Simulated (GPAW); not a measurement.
## Short convergence ladders for KI (I4mm, 2 atoms in the cell)

```
CELL_PARAMETERS angstrom
      0.00000     3.51733     3.51733
      3.51733     0.00000     3.51733
      3.51733     3.51733     0.00000
ATOMIC_POSITIONS crystal
  K  0.00711 0.00711 0.99289
  I  0.50000 0.50000 0.50000
```

Base method: GPAW 25.7.0 with LDA (Perdew-Wang 92), real-space grid, GPAW PAW datasets LDA (gpaw-data 1.0.1).

Base settings: mode = fd; h = 0.18 Å; xc = LDA; kpts = 3 3 3; mesh shift (steps) = 0 0 0; occupations.name = fermi-dirac; occupations.width = 0.05 eV; nbands = -8; convergence.bands = -6; symmetry.symmorphic = false.

Core times come from one kind of shared machine, to one figure; runs under 30 s give none.

**The k-point mesh**

Only quantities that move along the ladder and can be compared are tabulated.

| kpts | free energy less the last step's (meV/atom) | gap on the mesh (eV) | core time / last (rough) |
|---|---|---|---|
| 2 2 2 | 87.47 | 3.580 | 0.05 |
| 3 3 3 | 6.06 | 3.639 | 0.05 |
| 4 4 4 | 0.61 | 3.645 | 0.09 |
| 5 5 5 | 0.08 | 3.646 | 0.1 |
| 6 6 6 | 0.01 | 3.646 | 0.2 |
| 7 7 7 | 0.01 | 3.646 | 0.3 |
| 8 8 8 | 0.00 | 3.646 | 0.4 |
| 10 10 10 | 0.00 | 3.646 | 1 |

Coarsest kpts that holds the free energy within 1 meV/atom of the last step, with all finer ones: 4 4 4, at about 0.09 of the last step's time; the step before is off by 6.1 meV/atom.

**Shifted k-point meshes**

In this ladder: kpts_shift = 0.5 0.5 0.5.

Shifted meshes do not hold Γ, so a gap read on them misses any band edge there.

Only quantities that move along the ladder and can be compared are tabulated.

```csv
kpts,free energy less the last step's (meV/atom),gap on the mesh (eV),core time / last (rough)
2 2 2,-3.58,4.977,–
3 3 3,-0.13,4.398,0.05
4 4 4,-0.01,4.108,0.1
6 6 6,0.00,3.865,0.4
7 7 7,0.00,3.810,0.5
9 9 9,0.00,3.747,1
```

Coarsest kpts that holds the free energy within 2 meV/atom of the last step, with all finer ones: 3 3 3, at about 0.05 of the last step's time; the step before is off by 3.6 meV/atom.

**The width of Fermi-Dirac smearing**

The mesh stays at the base's, so the ladder's end is converged at best in this setting alone.

Only quantities that move along the ladder and can be compared are tabulated.

| occupations.width | free energy less the last step's (meV/atom) |
|---|---|
| 1 eV | -240.11 |
| 0.5 eV | -7.95 |
| 0.2 eV | -0.01 |
| 0.1 eV | 0.00 |
| 0.02 eV | 0.00 |

Widest occupations.width that holds the free energy within 5 meV/atom of the last step, with all finer ones: 0.2 eV; the step before is off by 7.9 meV/atom.

On the base run: the starting cell has typed, rounded lattice constants, without a prior relaxation at this level. Its lattice was rescaled by up to half a per cent. One atom was moved a little off its site on purpose. Spin-orbit coupling is off.
